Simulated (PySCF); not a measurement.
Input file for PySCF: U-HF/6-31G* on NaH, a point of a bond scan (R = 2.541 Å).

```python
from pyscf import gto, scf, dft, mp
from pyscf.data.elements import chemcore

mol = gto.M(
    atom='''
    Na   -0.00000000   -0.00000000   -0.15682912
    H     0.00000000    0.00000000    2.38380260
    ''',
    basis='6-31g*',
    cart=True,
    charge=0, spin=0, verbose=3, max_memory=1800)
mf = scf.UHF(mol)
mf.conv_tol = 1e-8
mf.max_cycle = 100
mf.init_guess_breaksym = True
mf.kernel()
if not mf.converged:
    mf = mf.newton().run(mf.mo_coeff, mf.mo_occ)
for _ in range(4):
    mo, _, stable, _ = mf.stability(return_status=True)
    if stable:
        break
    mf.kernel(mf.make_rdm1(mo, mf.mo_occ))
```

Output:

```
converged SCF energy = -162.351608642589  <S^2> = 1.0842882e-11  2S+1 = 1
<class 'pyscf.scf.uhf.UHF'> wavefunction has an internal instability
converged SCF energy = -162.355489038163  <S^2> = 0.47322073  2S+1 = 1.7008477
<class 'pyscf.scf.uhf.UHF'> wavefunction is stable in the internal stability analysis
```

The calculation finished and met its thresholds. Its determinant has ⟨S²⟩ = 0.47, a mixture of spin states.

Cost: about 0.18 core-seconds (a rough figure).
